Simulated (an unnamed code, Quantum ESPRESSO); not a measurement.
# Al2Se2, 1 layer: the dipole at a withheld member of a series

Method. Quantum ESPRESSO 7.5, PBE, GBRV ultrasoft. Cell and atoms are relaxed without a field with a D3(BJ) correction and then held. Sawtooth field with dipole correction, 17 Å of vacuum in the starting cell, Fermi-Dirac smearing of 0.002 Ry; bands along a path at each field. The series steps the field along the normal.

| field along the normal | dipole (e Å) |
| --- | --- |
| 0 V/Å | 0.0000 |
| 0.05 V/Å | 0.0226 |
| 0.1 V/Å | 0.0451 |
| 0.2 V/Å | 0.0902 |
| 0.3 V/Å | 0.1353 |

**Question.** What is the dipole at 0.4 V/Å?

**Worked estimate.** The rows at 0.2 V/Å and 0.3 V/Å give a slope of (0.1353 − (0.0902))/(0.3 − (0.2)) = 0.451, so a straight line gives 0.1804 e Å. A parabola through these and the row at 0.1 V/Å gives 0.1804 e Å.

**The withheld run.** 0.1805 e Å. The line misses by −0.0001 and the parabola by −0.0001 e Å. Both misses are under 5 % of the step from the nearer row.

**Limits.** Ions are held; semilocal gaps are too small; in strong fields empty levels can belong to the vacuum; one stacking. Members without a usable value, or on the other side of zero field or charge, are not listed.

Measured cost of this study's runs, whether or not they are used above (PBE, AlSe, 4 atoms), all on 4 MPI ranks of Arm Neoverse V2, shared host:

| program | run | k-mesh | cutoff | runs | wall time |
| --- | --- | --- | --- | --- | --- |
| Quantum ESPRESSO's pw.x | SCF | 6×6×1 | 40 Ry | 11 | 14 to 17 s each |
| Quantum ESPRESSO's pp.x | post-processing | – | – | 11 | 0.93 to 0.95 s each |
| Quantum ESPRESSO's pw.x | bands at fixed density | – | 40 Ry | 11 | 20 to 22 s each |

Each time is that of one step. Some steps read the files of earlier runs, which need not all be listed here.
